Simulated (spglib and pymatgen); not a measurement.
Space group Pnma (No. 62); a = 5.568 Å, b = 7.717 Å, c = 5.398 Å, α = 90.00°, β = 90.00°, γ = 90.00°

```json
[
 {"atom": "Cr", "site": "4a", "symmetry": "-1", "x": "0.0000", "y": "0.0000", "z": "0.0000"},
 {"atom": "Bi", "site": "4c", "symmetry": ".m.", "x": "0.0514", "y": "0.7500", "z": "0.4912"},
 {"atom": "O", "site": "4c", "symmetry": ".m.", "x": "0.0234", "y": "0.2500", "z": "0.0870"},
 {"atom": "O", "site": "8d", "symmetry": "1", "x": "0.2039", "y": "0.0425", "z": "0.7008"}
]
```

The cell is strained by -2 % along [001]; perpendicular directions and fractional coordinates are kept.

Q: Give the symmetry of the changed crystal and its independent sites.

A: Orthorhombic, point group mmm (order 8, from 8), Pearson symbol oP20. Geometry alone; nothing is said of energy. Sites in one of the equivalent settings:

Space group Pnma (No. 62); a = 5.5685 Å, b = 7.7166 Å, c = 5.2898 Å, α = β = γ = 90.00°

| atom | site | symmetry | x | y | z |
|---|---|---|---|---|---|
| Cr | 4a | -1 | 0.0000 | 0.0000 | 0.0000 |
| Bi | 4c | .m. | 0.0514 | 0.7500 | 0.4912 |
| O | 4c | .m. | 0.0234 | 0.2500 | 0.0870 |
| O | 8d | 1 | 0.2039 | 0.0425 | 0.7008 |

Coordinates from mp-559851 of the Materials Project (computed, not measured). (spglib and pymatgen; tolerance 0.01 Å.)
